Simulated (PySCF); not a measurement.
Gas-phase reaction: 2 HSiNH2 + N2H2 + 4 H ⇌ 2 SiH2(NH2)2

Method: PySCF energies plus ideal-gas RRHO corrections (1 bar). † marks an energy on the PBE0/def2-TZVP geometry and frequencies. CCSD(T) freezes the core. Open shells (unrestricted): H (multiplicity 2); the rest are closed-shell singlets. B3LYP is the form with VWN-RPA correlation. HSiNH2, SiH2(NH2)2: computed as isolated molecules; such fragments, hydroxides, amides, oligomers or adducts are transient or little studied in the gas. CCSD(T) isn't extrapolated to the basis-set limit.

```
level               ΔH°(298 K), kJ
------------------  --------------
B3LYP/def2-TZVP†             -1554
BLYP/def2-TZVP†                  …
CCSD(T)/def2-SVP†            -1454
PBE/def2-TZVP†               -1503
PBE0/def2-QZVP†                  …
PBE0/def2-SVP†               -1515
ωB97M-V/def2-TZVP†               …
```

**Question.** Complete the blanks.

**Answer.** 
- BLYP/def2-TZVP†, ΔH°(298 K), kJ: -1484
- PBE0/def2-QZVP†, ΔH°(298 K), kJ: -1569
- ωB97M-V/def2-TZVP†, ΔH°(298 K), kJ: -1572
